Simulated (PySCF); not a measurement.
Gas-phase reaction: trisilylamine + 2 SiH3 ⇌ H3SiNH2 + i-Si4H10

Method: PySCF energies plus ideal-gas RRHO corrections (1 bar). † marks an energy on the PBE0/def2-TZVP geometry and frequencies; other levels use their own. CCSD(T) freezes the core. 6-31G* has spherical d functions here. Open shells (unrestricted): SiH3 (multiplicity 2); the rest are closed-shell singlets. B3LYP is the form with VWN-RPA correlation. H3SiNH2: computed as isolated molecules; such fragments, hydroxides, amides, oligomers or adducts are transient or little studied in the gas. CCSD(T) isn't extrapolated to the basis-set limit.

PBE/def2-SVP gives ΔH°(298 K) = -249 kJ.

Question: What do LDA/def2-TZVP†, B3LYP/6-31G*, CCSD(T)/def2-SVP† give?

Answer: LDA/def2-TZVP†: -275 kJ; B3LYP/6-31G*: -209 kJ; CCSD(T)/def2-SVP†: -195 kJ. For scale, ΔH°(298 K) is -249 kJ at this level, -213 kJ at ωB97M-V/def2-TZVP†, and runs from -275 to -93 kJ over the 17 levels computed († marks an energy on the PBE0/def2-TZVP geometry).
